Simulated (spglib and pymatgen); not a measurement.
Given:

```yaml
crystal:
  lattice:
    - [7.72486, 0.00000, 0.00000]
    - [0.00000, 7.72486, 0.00000]
    - [0.00000, 0.00000, 3.97242]
  atoms:
    - { symbol: La, position: [0.50000, 0.50000, 0.00000] }
    - { symbol: La, position: [0.00000, 0.00000, 0.50000] }
    - { symbol: B, position: [0.77974, 0.65827, 0.60568] }
    - { symbol: B, position: [0.84173, 0.27974, 0.10568] }
    - { symbol: B, position: [0.22026, 0.34173, 0.60568] }
    - { symbol: B, position: [0.15827, 0.72026, 0.10568] }
    - { symbol: B, position: [0.72026, 0.84173, 0.89432] }
    - { symbol: B, position: [0.65827, 0.22026, 0.39432] }
    - { symbol: B, position: [0.27974, 0.15827, 0.89432] }
    - { symbol: B, position: [0.34173, 0.77974, 0.39432] }
    - { symbol: Ir, position: [0.10930, 0.34109, 0.10606] }
    - { symbol: Ir, position: [0.15891, 0.60930, 0.60606] }
    - { symbol: Ir, position: [0.89070, 0.65891, 0.10606] }
    - { symbol: Ir, position: [0.84109, 0.39070, 0.60606] }
    - { symbol: Ir, position: [0.39070, 0.15891, 0.39394] }
    - { symbol: Ir, position: [0.34109, 0.89070, 0.89394] }
    - { symbol: Ir, position: [0.60930, 0.84109, 0.39394] }
    - { symbol: Ir, position: [0.65891, 0.10930, 0.89394] }
```

Task: Determine the space group and list the independent atoms.

Result: Tetragonal, point group 4/m, Pearson symbol tP18; the primitive cell holds 18 atoms. Sites, in one of the equivalent choices of origin:

Space group P4₂/n, origin choice 1 (No. 86); a = b = 7.7249 Å, c = 3.9724 Å, α = β = γ = 90.00°

```csv
atom,site,symmetry,x,y,z
La,2b,-4..,0.0000,0.0000,0.5000
B,8g,1,0.1583,0.7203,0.1057
Ir,8g,1,0.1093,0.3411,0.1061
```

The structure is the DFT-relaxed one (GGA, GGA+U or r2SCAN) of Materials Project entry mp-9596. By spglib and pymatgen, symprec 0.01 Å.
